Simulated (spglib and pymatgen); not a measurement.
**Tl₂CdGeTe₄ in I-42m**

Space group I-42m (No. 121); a = 8.617 Å, b = 8.617 Å, c = 7.186 Å, α = 90.00°, β = 90.00°, γ = 90.00°

```
atom  site  symmetry       x       y       z
----  ----  --------  ------  ------  ------
Tl      4c      222.  0.0000  0.5000  0.0000
Cd      2b      -42m  0.0000  0.0000  0.5000
Ge      2a      -42m  0.0000  0.0000  0.0000
Te      8i       ..m  0.1732  0.1732  0.2240
```

Task: Decompose the zone-centre vibrations into irreducible representations and say which are IR or Raman active.

Result: Point group -42m, 8 atoms in the primitive cell, 24 modes. Γ = 2A1 + 2A2 + B1 + 5B2 + 7E. Acoustic: B2 + E. IR active: 4B2 + 6E. Raman active: 2A1 + B1 + 4B2 + 6E. Silent: 2A2. (Labels as in phonopy's character tables, standard setting.)

Coordinates from mp-568890 of the Materials Project (computed, not measured). Worked out with spglib and pymatgen to 0.01 Å.
